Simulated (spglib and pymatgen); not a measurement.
An unreduced description of a crystal follows.

```
ErPt
1.0
    6.80807    -1.61464    -1.12009
    6.53106    -6.29116     3.93756
    1.77883    -3.07400    -2.74493
Er Pt
4 4
Direct
  0.89141   0.90453   0.38679
  0.60909   0.40453   0.16911
  0.52711   0.76883   0.38679
  0.24479   0.26883   0.16911
  0.86846   0.13019   0.68408
  0.26774   0.04317   0.87182
  0.95548   0.54317   0.68408
  0.18072   0.63019   0.87182
```

What is the symmetry of this crystal? Give space group, standard cell and sites.

Orthorhombic, point group mmm, Pearson symbol oP8; the primitive cell holds 8 atoms. Sites, in one of the equivalent choices of origin:

Space group Pnma (No. 62); a = 6.894 Å, b = 4.489 Å, c = 5.483 Å, α = 90.00°, β = 90.00°, γ = 90.00°

```
atom  site  symmetry       x       y       z
----  ----  --------  ------  ------  ------
Er      4c       .m.  0.1822  0.2500  0.6412
Pt      4c       .m.  0.0435  0.2500  0.1561
```

The structure is the DFT-relaxed one (GGA, GGA+U or r2SCAN) of Materials Project entry mp-1025444. Analysis: spglib and pymatgen, 0.01 Å.
